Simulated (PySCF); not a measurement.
Gas-phase reaction: 3 InH3 + 3 HCl + 2 C3H6 (propylene) → 3 InH2Cl + 3 C2H6

Energies from PySCF, thermal terms from the rigid-rotor harmonic-oscillator model, ideal gas at 1 bar. † marks an energy on the PBE0/def2-TZVP geometry and frequencies. CCSD(T) freezes the core. All species are closed-shell singlets. In: scalar-relativistic def2 core potential, no spin-orbit coupling. InH3, InH2Cl: computed as isolated molecules; such fragments, hydroxides, amides, oligomers or adducts are transient or little studied in the gas. CCSD(T) isn't extrapolated to the basis-set limit.

CCSD(T)/def2-TZVPP† gives ΔH°(298 K) = -625 kJ.

**Question.** What do HF/def2-TZVP†, M06-2X/def2-TZVP†, ωB97X-V/def2-TZVP† give?

**Answer.** HF/def2-TZVP†: -650 kJ; M06-2X/def2-TZVP†: -697 kJ; ωB97X-V/def2-TZVP†: -664 kJ. For scale, ΔH°(298 K) is -625 kJ at this level, -645 kJ at ωB97M-V/def2-TZVP†, and runs from -756 to -602 kJ over the 18 levels computed.
